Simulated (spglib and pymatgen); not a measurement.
This cell was written in a non-standard basis with a shifted origin.

```xyz
40
Lattice="5.0336 -9.7942 -2.8419 8.8517 6.5198 -6.7912 7.1858 -3.3209 1.4165" Properties=species:S:1:pos:R:3 pbc="T T T"
Fe    11.4154    -0.7487    -4.5336
Fe    12.2430     1.5889    -4.6313
Fe    13.3784    -5.4153    -7.7342
Fe    13.9127    -0.2488    -4.8495
Fe    11.7087    -3.5776    -7.5160
Fe    10.2939     2.9839    -4.7618
Fe    10.5767    -1.3750    -6.8769
Fe    16.3065    -0.3145    -5.5007
Fe    10.0717     0.9439    -3.2630
Fe    15.4784    -4.7063    -6.4579
Fe    13.2146    -4.2495    -5.5494
Fe    10.9660    -3.2034    -5.0038
Fe    14.6554    -0.6231    -7.3617
Fe    15.0447    -2.4514    -5.4886
Fe    10.5160     5.0239    -6.2605
Fe    12.8107    -1.9132    -6.1827
Fe     8.1293     1.8346    -4.6348
Fe    12.4068     0.4231    -6.8160
Fe    13.0745    -2.4915    -3.7224
Fe    13.9688    -6.6388    -5.4632
Fe    16.5007    -6.8328    -5.4483
Fe    12.5469    -1.3349    -8.6431
Fe    11.6526     2.8124    -6.9023
Fe    14.2060    -3.0777    -7.8318
Fe    17.4921    -5.6610    -7.7306
Fe    10.1430     0.8799    -5.9075
Pr    10.8242    -6.2259    -6.2162
Pr     4.7015    -4.9337    -2.5571
Pr     8.6537    -5.5135    -1.1380
Pr     8.1161    -4.8327    -4.4363
Pr     8.3074    -1.3288    -4.7952
Pr     6.3780    -8.1958    -3.5036
Pr    10.3917    -2.1504    -2.0706
Pr    12.0682    -5.4125    -3.0171
Pr     4.5780    -1.1427    -0.6644
Pr    14.7972     2.3995    -6.1493
Pr    17.3140    -2.4976    -7.5703
Pr     7.1581     0.5906    -2.0679
Si     9.6433    -7.6217    -3.4976
Si     7.1265    -2.7246    -2.0766
```

Problem. Find the space group, the conventional cell and the occupied Wyckoff positions.

Solution. Tetragonal, point group 4/mmm, Pearson symbol tI80; the primitive cell holds 40 atoms. Sites, in one of the equivalent choices of origin:

Space group I4/mcm (No. 140); a = b = 8.042 Å, c = 23.207 Å, α = β = γ = 90.00°

```json
[
 {"atom": "Pr", "site": "16l", "symmetry": "..m", "x": "0.3335", "y": "0.1665", "z": "0.1890"},
 {"atom": "Pr", "site": "8f", "symmetry": "4..", "x": "0.0000", "y": "0.0000", "z": "0.1088"},
 {"atom": "Fe", "site": "16l", "symmetry": "..m", "x": "0.1129", "y": "0.3871", "z": "0.0945"},
 {"atom": "Fe", "site": "16l", "symmetry": "..m", "x": "0.3213", "y": "0.1787", "z": "0.0593"},
 {"atom": "Fe", "site": "4d", "symmetry": "m.mm", "x": "0.0000", "y": "0.5000", "z": "0.0000"},
 {"atom": "Fe", "site": "16k", "symmetry": "m..", "x": "0.0662", "y": "0.2089", "z": "0.0000"},
 {"atom": "Si", "site": "4a", "symmetry": "422", "x": "0.0000", "y": "0.0000", "z": "0.2500"}
]
```

Coordinates from mp-9537 of the Materials Project (computed, not measured). (spglib and pymatgen; tolerance 0.01 Å.)
